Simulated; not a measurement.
Related cells compared by their size of the site moment on Mo.

Cell A: MoCl3 (R-3), 8 atoms in the cell; this is a structure built by hand that this text hasn't matched to a measured one; spin state with PBE: moments up on 1 and down on 1 atoms, net moment 0.0 μB a cell, k-point mesh 8×8×8 on the run's own vectors.
```
MoCl3
1.0
   -2.89151     5.00823     0.00000
   -5.78301     0.00000     0.00000
   -2.89151     1.66941     6.03454
Mo Cl
2 6
Direct
  0.33335   0.33335   0.99995
  0.66665   0.66665   0.00005
  0.40926   0.08100   0.75678
  0.08100   0.75297   0.75678
  0.75297   0.40926   0.75678
  0.59074   0.91900   0.24322
  0.91900   0.24703   0.24322
  0.24703   0.59074   0.24322
```
Directions of the spins with PBE, in the order of the atoms (0 for none): + - 0 0 0 0 0 0.

Cell B: MoCl3 (C2/m), 8 atoms in the cell; this is a cell whose start was taken from, or built on, an entry of a structure database, and that this text hasn't matched to a measured one; spin state with PBE: moments up on 1 and down on 1 atoms, net moment 0.0 μB a cell, k-point mesh 8×8×6 on the run's own vectors.
```
CELL_PARAMETERS angstrom
      3.03769    -4.84991     0.02294
      3.03769     4.84991     0.02294
     -1.91048     0.00000     6.04114
ATOMIC_POSITIONS crystal
  Mo 0.13795 0.86205 0.00000
  Mo 0.86205 0.13795 0.00000
  Cl 0.43283 0.09325 0.77813
  Cl 0.90675 0.56717 0.22187
  Cl 0.56717 0.90675 0.22187
  Cl 0.09325 0.43283 0.77813
  Cl 0.74807 0.74807 0.72733
  Cl 0.25193 0.25193 0.27267
```
Directions of the spins with PBE, in the order of the atoms (0 for none): + - 0 0 0 0 0 0.

All numbers come from an electronic-structure code, plane waves with PAW, the program's default PAW set, cutoff 420 eV. The structures are at rest with PBE+D3(BJ); other levels are single points on them. HSE06 runs on coarser k-point meshes. Neutral cells; Fermi-Dirac smearing of at most 0.05 eV in the solids, energies taken to zero width. The lattices are those relaxed with PBE+D3(BJ), so at other levels the solids can be strained, which adds to the spread. The structures are the rest points that the relaxations reached, not proven lowest. The d electrons get no Hubbard U. No search over spin orders was made beyond those shown. A dispersion term ran beside these levels; it doesn't touch the electrons. Spin density integrated in a sphere around each atom; mean over the atoms, with the range where they differ.

Values (μB):

| system | PBE | HSE06 |
|---|---|---|
| A | 1.58 | 1.93 |
| B | 1.09 | 1.51 |

With PBE the value of A exceeds that of B by 0.49 μB. With HSE06 the value of A exceeds that of B by 0.42 μB.
